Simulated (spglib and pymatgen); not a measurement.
```cif
data_Cu2S14Sm6Sn2
_chemical_formula_sum 'Sm6 Cu2 Sn2 S14'
_space_group_name_H-M_alt 'P63'
_space_group_IT_number 173
_space_group_name_Hall 'P 6c'
_cell_length_a 10.01613
_cell_length_b 10.01613
_cell_length_c 6.16163
_cell_angle_alpha 90.000
_cell_angle_beta 90.000
_cell_angle_gamma 120.000
loop_
_atom_site_label
_atom_site_type_symbol
_atom_site_symmetry_multiplicity
_atom_site_Wyckoff_symbol
_atom_site_fract_x
_atom_site_fract_y
_atom_site_fract_z
_atom_site_occupancy
Sm1 Sm 6 c 0.35800 0.14163 0.26453 1
Cu1 Cu 2 a 0.00000 0.00000 0.19357 1
Sn1 Sn 2 b 0.33333 0.66667 0.33409 1
S1 S 6 c 0.56892 0.08556 0.01022 1
S2 S 6 c 0.15192 0.25739 0.20916 1
S3 S 2 b 0.66667 0.33333 0.44692 1
```

Problem. Compute the powder pattern for Mo Kα radiation (λ = 0.71073 Å).

Solution. Simulated powder pattern, Mo Kα, λ = 0.71073 Å (kinematic, ideal powder, no thermal factors, no anomalous dispersion; the 30 strongest lines at most, above 1 %, up to 2θ = 45°):

```
2θ (°)  I/Imax (%)                    hkl
------  ----------  ---------------------
8.11           7.5             (1 0 -1 1)
9.40            17             (2 0 -2 0)
10.49           13             (1 1 -2 1)
11.50          100             (2 0 -2 1)
12.45           12  (2 1 -3 0)+(1 2 -3 0)
13.25           24                 (0002)
14.06           15             (1 0 -1 2)
15.61           13             (3 0 -3 1)
16.27           26             (2 0 -2 2)
16.32           56             (2 2 -4 0)
16.99           16  (3 1 -4 0)+(1 3 -4 0)
18.21           25  (2 1 -3 2)+(1 2 -3 2)
18.25           15  (1 3 -4 1)+(3 1 -4 1)
20.01           17             (4 0 -4 1)
21.08           29             (2 2 -4 2)
21.60           14  (3 1 -4 2)+(1 3 -4 2)
21.63          6.8  (2 3 -5 1)+(3 2 -5 1)
22.07           22             (2 0 -2 3)
22.65           16  (4 1 -5 1)+(1 4 -5 1)
25.48          7.4             (3 3 -6 1)
25.93           13  (2 4 -6 1)+(4 2 -6 1)
26.30          7.8  (1 3 -4 3)+(3 1 -4 3)
26.37          6.2  (1 5 -6 0)+(5 1 -6 0)
27.57          6.8             (4 0 -4 3)
29.58          7.2  (4 1 -5 3)+(1 4 -5 3)
29.62           13  (1 5 -6 2)+(5 1 -6 2)
31.88          8.4  (4 3 -7 2)+(3 4 -7 2)
31.90          8.5  (6 1 -7 1)+(1 6 -7 1)
32.21          5.8  (4 2 -6 3)+(2 4 -6 3)
37.95          5.9  (3 6 -9 0)+(5 4 -9 1)
```

Coordinates from mp-558042 of the Materials Project (computed, not measured). Analysis: spglib and pymatgen, 0.01 Å.
